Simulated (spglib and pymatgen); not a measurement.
```
NaVN2
1.0
    2.90845    -5.89170     0.00000
    2.90845     5.89170     0.00000
    0.00000     0.00000     6.80068
Na V N
4 4 8
Cartesian
  2.90845   2.08389   0.47958
  2.90845  -2.08389   6.32110
  2.90845   3.80780   3.87992
  2.90845  -3.80780   2.92076
  2.90845   5.05767   0.97903
  2.90845  -5.05767   5.82165
  2.90845   0.83403   4.37937
  2.90845  -0.83403   2.42131
  2.90845   0.96659   2.59419
  2.90845  -0.96659   4.20649
  2.90845   4.92510   5.99453
  2.90845  -4.92510   0.80615
  4.36268  -1.62552   1.70017
  1.45423   1.62552   5.10051
  4.36268   1.62552   5.10051
  1.45423  -1.62552   1.70017
```

Task: Give the reciprocal lattice vectors (with 2π) and the volume of the Brillouin zone.

Result: rows in 1/Å:
```
 1.0802  -0.5332   0.0000
 1.0802   0.5332   0.0000
 0.0000   0.0000   0.9239
```

Zone volume 1.064 Å⁻³.

Task: How many irreducible k-points remain of a Γ-centred 6×6×4 mesh, with time reversal?

Result: 39 of 144.

Coordinates from mp-1029711 of the Materials Project (computed, not measured). Analysis: spglib and pymatgen, 0.01 Å.
